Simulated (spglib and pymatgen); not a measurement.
```cif
data_Al4F28Na8Zn4
_chemical_formula_sum 'Na8 Al4 Zn4 F28'
_space_group_name_H-M_alt 'Imma'
_space_group_IT_number 74
_space_group_name_Hall '-I 2b 2'
_cell_length_a 7.20366
_cell_length_b 10.27904
_cell_length_c 7.47887
_cell_angle_alpha 90.000
_cell_angle_beta 90.000
_cell_angle_gamma 90.000
loop_
_space_group_symop_operation_xyz
  'x, y, z'
  '-x, -y, -z'
  '-x, -y+1/2, z'
  'x, y+1/2, -z'
  'x, -y, -z'
  '-x, y, z'
  '-x, y+1/2, -z'
  'x, -y+1/2, z'
  'x+1/2, y+1/2, z+1/2'
  '-x+1/2, -y+1/2, -z+1/2'
  '-x+1/2, -y, z+1/2'
  'x+1/2, y, -z+1/2'
  'x+1/2, -y+1/2, -z+1/2'
  '-x+1/2, y+1/2, z+1/2'
  '-x+1/2, y, -z+1/2'
  'x+1/2, -y, z+1/2'
loop_
_atom_site_label
_atom_site_type_symbol
_atom_site_symmetry_multiplicity
_atom_site_Wyckoff_symbol
_atom_site_fract_x
_atom_site_fract_y
_atom_site_fract_z
_atom_site_occupancy
Na1 Na 4 a 0.00000 0.00000 0.00000 1
Na2 Na 4 c 0.25000 0.25000 0.25000 1
Al1 Al 4 b 0.00000 0.00000 0.50000 1
Zn1 Zn 4 d 0.25000 0.25000 0.75000 1
F1 F 16 j 0.18484 0.11149 0.56394 1
F2 F 8 h 0.00000 0.08285 0.27873 1
F3 F 4 e 0.00000 0.75000 0.12615 1
```

Problem. Treat the ions as point charges Na +1, Al +3, Zn +2, F -1: what are the Madelung potentials and the lattice sum per formula unit?

Solution. Ewald energy -125.07 eV per Na2AlZnF7 (-12067 kJ/mol). Potentials: Na (4a) -11.40 V, Na (4c) -10.70 V, Al (4b) -31.83 V, Zn (4d) -21.51 V, F (16j) 13.51 V, F (8h) 12.23 V, F (4e) 11.04 V (zero of potential: the cell average). This is the point-charge term alone, without repulsion, polarisation or covalency.

Structure: Materials Project mp-559982, relaxed with DFT. (spglib and pymatgen; tolerance 0.01 Å.)
